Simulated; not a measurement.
Someone proposes this structure and relaxes it. [C4H9Si]+ (intended: bonds 1 C–C, 9 C–H, 3 C–Si), torsions set: C1-C2-Si3-C4 = 180 deg, C4-Si3-C5-H12 = -60 deg.

```xyz
14

C      2.4078    -0.6180    -0.1235
C      1.5322     0.3870    -0.1034
Si    -0.3198     0.1828    -0.0012
C     -1.3809     1.7321     0.0147
C     -1.0974    -1.5236     0.1148
H      2.1177    -1.6549    -0.0809
H      3.4710    -0.4294    -0.1762
H      1.9129     1.4033    -0.1379
H     -2.0987     1.7347    -0.8036
H     -1.9591     1.8046     0.9361
H     -0.7830     2.6399    -0.0672
H     -1.6628    -1.6404     1.0404
H     -0.3485    -2.3149     0.0940
H     -1.7913    -1.7034    -0.7060
```
Charge +1, spin multiplicity 1.

**Question.** Does this structure survive relaxation with PBE/def2-TZVP, restricted, and what comes out?

**Answer.** After 8 energy evaluations the energy has fallen by 2.55 kcal/mol and the intended bonds are there. The end point (Cs): probably a shallow saddle point (42i cm⁻¹; another run reaches a lower structure with the same bonds). The set torsions now read -180, -59°. The lowest imaginary mode moves mainly H10, H9, H11, H12, H14. The symmetry of the start probably held the run here.
Followed downhill from there, the structure relaxes by a further 0.03 kcal/mol and now the bonds are those of the previous point (now against before: another conformation, C–Si–C–H torsions 1/7/26/31/50/66° against 0/1/57/59°). The end point (C1): minimum. The set torsions now read -179, -66°.

Final geometry:
Bond lengths (Å): C1–C2 1.352, C1–H6 1.093, C1–H7 1.093, C2–Si3 1.815, C2–H8 1.095, Si3–C4 1.836, Si3–C5 1.838, C4–H9 1.106, C4–H10 1.099, C4–H11 1.099, C5–H12 1.104, C5–H13 1.097, C5–H14 1.103; angles (°): C2–C1–H6 122.7, C2–C1–H7 121.5, H6–C1–H7 115.8, C1–C2–Si3 122.0, C1–C2–H8 119.3, Si3–C2–H8 118.7, C2–Si3–C4 119.1, C2–Si3–C5 121.3, C4–Si3–C5 119.6, Si3–C4–H9 108.3, Si3–C4–H10 112.0, Si3–C4–H11 111.7, H9–C4–H10 107.3, H9–C4–H11 107.1, H10–C4–H11 110.2, Si3–C5–H12 108.8, Si3–C5–H13 114.0, Si3–C5–H14 109.4, H12–C5–H13 108.8, H12–C5–H14 106.3, H13–C5–H14 109.3.

Bonds are judged by distance (1.2 times the sum of covalent radii, 1.32 for bridging hydrogen, 1.5 where pieces are held stiffly; atoms across a flat four-ring of two O, N, S or halogen bridges, and doubly bridged s-block atoms, are not joined).
